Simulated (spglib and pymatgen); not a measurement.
**Y$_{3}$Ru structure problem**

```
CELL_PARAMETERS angstrom
      7.32889     0.00000     0.00000
      0.00000     9.20927     0.00000
      0.00000     0.00000     6.37678
ATOMIC_POSITIONS crystal
  Y  0.04487 0.25000 0.63211
  Y  0.95513 0.75000 0.36789
  Y  0.45513 0.75000 0.13211
  Y  0.54487 0.25000 0.86789
  Y  0.17456 0.06555 0.17069
  Y  0.82544 0.93445 0.82931
  Y  0.32544 0.93445 0.67069
  Y  0.67456 0.06555 0.32931
  Y  0.67456 0.43445 0.32931
  Y  0.32544 0.56555 0.67069
  Y  0.82544 0.56555 0.82931
  Y  0.17456 0.43445 0.17069
  Ru 0.38521 0.25000 0.46707
  Ru 0.61479 0.75000 0.53293
  Ru 0.11479 0.75000 0.96707
  Ru 0.88521 0.25000 0.03293
```

Question: Give the reciprocal lattice vectors (with 2π) and the volume of the Brillouin zone.

Answer: rows in 1/Å:
```
0.8573  0.0000  0.0000
0.0000  0.6823  0.0000
0.0000  0.0000  0.9853
```

Zone volume 0.5763 Å⁻³.

Question: Reduce the Γ-centred 6×4×6 Monkhorst–Pack mesh by symmetry and time reversal: how many points are left?

Answer: 48 of 144.

Coordinates from mp-1207781 of the Materials Project (computed, not measured). (spglib and pymatgen; tolerance 0.01 Å.)
